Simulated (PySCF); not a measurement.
Gas-phase reaction: 6 GeCl3 + H2 = 2 GeHCl + 4 GeCl4

Computed with PySCF (xtb for GFN2) and rigid-rotor harmonic-oscillator thermochemistry at 1 bar. † marks an energy on the PBE0/def2-TZVP geometry and frequencies; other levels use their own. CCSD(T) freezes the core. Open shells (unrestricted): GeCl3 (multiplicity 2); the rest are closed-shell singlets. GFN2 has no spin-polarisation term. B3LYP is the form with VWN-RPA correlation. Ge: all electrons, no relativistic terms. GeCl3, GeHCl: computed as isolated molecules; such fragments, hydroxides, amides, oligomers or adducts are transient or little studied in the gas. CCSD(T) isn't extrapolated to the basis-set limit. The harmonic model lacks anharmonicity and excited electronic states, which grow with temperature; levels with a mode under 35 cm⁻¹ are left out.

ΔH° and ΔS° at 298 K: B3LYP/def2-TZVP† -359 kJ, -222 J/K; BLYP/def2-TZVP† -303 kJ, -222 J/K; CCSD(T)/def2-SVP† -492 kJ, -222 J/K; GFN2-xTB -276 kJ, -231 J/K; M06-2X/def2-TZVP† -384 kJ, -222 J/K; PBE/def2-SVP -349 kJ, -229 J/K.

**Question.** With the heat capacities included, give log10 K (1 bar) at 500, 800, 1600, 1800, 2000 K from B3LYP/def2-TZVP†, BLYP/def2-TZVP†, CCSD(T)/def2-SVP†, GFN2-xTB, M06-2X/def2-TZVP†, PBE/def2-SVP.

**Answer.** 
```tsv
T (K)	B3LYP/def2-TZVP†	BLYP/def2-TZVP†	CCSD(T)/def2-SVP†	GFN2-xTB	M06-2X/def2-TZVP†	PBE/def2-SVP
500	25.8	20.0	39.8	16.7	28.4	24.5
800	11.7	8.1	20.5	5.9	13.3	10.7
1600	0.1	-1.7	4.5	-2.9	0.9	-0.6
1800	-1.1	-2.8	2.7	-3.9	-0.4	-1.8
2000	-2.1	-3.6	1.3	-4.6	-1.5	-2.8
```
